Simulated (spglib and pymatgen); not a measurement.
**YIr3: a form to analyse**

```
CELL_PARAMETERS angstrom
      2.64212     1.52543     8.74621
     -2.64212     1.52543     8.74621
      0.00000    -3.05086     8.74621
ATOMIC_POSITIONS crystal
  Y  0.86082 0.86082 0.86082
  Y  0.13918 0.13918 0.13918
  Y  0.00000 0.00000 0.00000
  Ir 0.91639 0.41916 0.41916
  Ir 0.08361 0.58084 0.58084
  Ir 0.41916 0.91639 0.41916
  Ir 0.58083 0.08361 0.58084
  Ir 0.41916 0.41916 0.91639
  Ir 0.58083 0.58083 0.08361
  Ir 0.66760 0.66760 0.66760
  Ir 0.33240 0.33240 0.33240
  Ir 0.50000 0.50000 0.50000
```

**Question.** Write the same structure as an XYZ file.

**Answer.** 
```xyz
12
Lattice="2.6421 1.5254 8.7462 -2.6421 1.5254 8.7462 0.0000 -3.0509 8.7462" Properties=species:S:1:pos:R:3 pbc="T T T"
Y      0.0000     0.0000    22.5867
Y      0.0000     0.0000     3.6519
Y      2.6421     1.5254     8.7462
Ir     1.3137     0.7585    15.3471
Ir    -1.3137    -0.7585    10.8915
Ir    -1.3137     0.7585    15.3471
Ir     1.3137    -0.7585    10.8915
Ir     0.0000    -1.5170    15.3471
Ir     0.0000     1.5170    10.8915
Ir     0.0000     0.0000    17.5169
Ir     0.0000     0.0000     8.7217
Ir     0.0000     0.0000    13.1193
```

Structure: Materials Project mp-1095497, relaxed with DFT. Worked out with spglib and pymatgen to 0.01 Å.
